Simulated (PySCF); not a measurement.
Gas-phase reaction: 2 AlH(CH₃)₂ + 2 H = Al₂H₆ + 2 C₂H₅

Energies from PySCF, thermal terms from the rigid-rotor harmonic-oscillator model, ideal gas at 1 bar. S°(298 K) at PBE0/def2-TZVP differs from the NASA 1993 table for C₂H₅ (+9 J/mol/K); whether the harmonic model or the table's entry is off was not settled. † marks an energy on the PBE0/def2-TZVP geometry and frequencies; other levels use their own. MP2 and CCSD(T) freeze the core. 6-31G* has spherical d functions here. Open shells (unrestricted): H (multiplicity 2), C₂H₅ (multiplicity 2); the rest are closed-shell singlets. B3LYP is the form with VWN-RPA correlation. Methyl groups turn as free rotors in AlH(CH₃)₂. AlH(CH₃)₂, Al₂H₆: computed as isolated molecules; such fragments, hydroxides, amides, oligomers or adducts are transient or little studied in the gas. MP2 isn't extrapolated to the basis-set limit; its ΔH°(298 K) is -58.6 kJ in def2-SVP and -39.5 kJ in def2-TZVPP. CCSD(T) isn't extrapolated to the basis-set limit; its ΔH°(298 K) is -113.8 kJ in def2-SVP and -93.0 kJ in def2-TZVPP. The harmonic model lacks anharmonicity and excited electronic states, which grow with temperature; levels with a mode under 35 cm⁻¹ are left out. Internal rotation in C₂H₅ is treated as a harmonic vibration of one conformer, which makes the entropy rough.

```tsv
level	ΔE electronic, kJ	ΔH°(298 K), kJ	ΔS°(298 K), J/K	ΔG°(1800 K), kJ
B3LYP/6-31G*	-139	-124	-64	6
CCSD(T)/def2-SVP†	-131	-114	-64	19
CCSD(T)/def2-TZVPP†	-110	-93	-64	39
M06-2X/def2-TZVP†	-81	-64	-64	69
MP2/def2-SVP†	-76	-59	-64	74
ωB97M-V/def2-TZVP†	-95	-78	-64	54
ωB97X-V/def2-TZVP†	-109	-92	-64	40
```
ΔH° is lowest at B3LYP/6-31G* and highest at MP2/def2-SVP†. No reference value is set beside these.
